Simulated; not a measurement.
Molecule: C3H7Se, charge 0, multiplicity 2. It need not be the lowest isomer of its formula. SMILES: C(C)[Se][CH2]
Coordinates optimised at B3LYP-D3(BJ)/def2-TZVP:
```
C
H 1 1.0895
H 1 1.0896 2 107.97
C 1 1.5191 2 112.07 3 123.58
H 4 1.0901 1 111.13 2 60.91
H 4 1.0904 5 107.90 1 -122.07
H 4 1.0935 5 108.11 6 -116.89
Se 1 1.9730 2 106.52 3 -111.73
C 8 1.8531 1 98.54 2 -54.14
H 9 1.0786 8 117.53 1 -176.19
H 9 1.0797 10 120.51 8 165.02
```
Charge 0, spin multiplicity 2.

Parts of the frozen-core correlation energy in aug-cc-pVDZ (hartree). Frozen orbitals: 17; correlated occupied orbitals by spin: 13 and 12; virtual: 138 and 139. UHF or UKS for open shells. Spin-orbit coupling is left out. No relativistic terms.

| term | value |
|---|---|
| reference (HF) | -2517.45513 |
| MP2 opposite-spin | -0.42406 |
| MP2 same-spin | [?] |
| CCSD correlation | [?] |
| (T) | [?] |
| T1 diagnostic | 0.020 |
| largest doubles amplitude | 0.013 |
| <S^2> of the reference | 0.772 |

Question: What belongs in the gaps?

Answer: 
- MP2 same-spin, value: -0.12995
- CCSD correlation, value: -0.61272
- (T), value: -0.02173
